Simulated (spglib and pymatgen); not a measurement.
Simulated powder pattern, Cu Kα1, λ = 1.54056 Å (kinematic, ideal powder, no thermal factors, no anomalous dispersion; the 14 strongest lines at most, above 1 %, up to 2θ = 90°):

```json
[
 {"2θ (°)": "28.30", "I/Imax (%)": "36"},
 {"2θ (°)": "28.92", "I/Imax (%)": "15"},
 {"2θ (°)": "30.58", "I/Imax (%)": "49"},
 {"2θ (°)": "31.27", "I/Imax (%)": "100"},
 {"2θ (°)": "32.94", "I/Imax (%)": "86"},
 {"2θ (°)": "39.44", "I/Imax (%)": "16"},
 {"2θ (°)": "49.72", "I/Imax (%)": "38"},
 {"2θ (°)": "53.70", "I/Imax (%)": "22"},
 {"2θ (°)": "56.93", "I/Imax (%)": "18"},
 {"2θ (°)": "59.50", "I/Imax (%)": "44"},
 {"2θ (°)": "59.91", "I/Imax (%)": "16"},
 {"2θ (°)": "60.93", "I/Imax (%)": "15"},
 {"2θ (°)": "81.50", "I/Imax (%)": "13"},
 {"2θ (°)": "84.82", "I/Imax (%)": "17"}
]
```

Which structure gives this pattern?
A) Sm, R-3m, hexagonal axes (No. 166), a = b = 3.6648 Å, c = 26.2878 Å, α = β = 90.00°, γ = 120.00°
B) Sm, P6₃/mmc (No. 194), a = b = 3.6497 Å, c = 11.7209 Å, α = β = 90.00°, γ = 120.00°
C) Sm, P6₃/mmc (No. 194), a = b = 3.6987 Å, c = 5.7992 Å, α = β = 90.00°, γ = 120.00°

A, Sm, R-3m, hexagonal axes (No. 166), a = b = 3.6648 Å, c = 26.2878 Å, α = β = 90.00°, γ = 120.00°

Other candidates: Sm, DFT-relaxed, Materials Project mp-68; Sm, DFT-relaxed, Materials Project mp-69.

Coordinates from mp-86 of the Materials Project (computed, not measured). (spglib and pymatgen; tolerance 0.01 Å.)
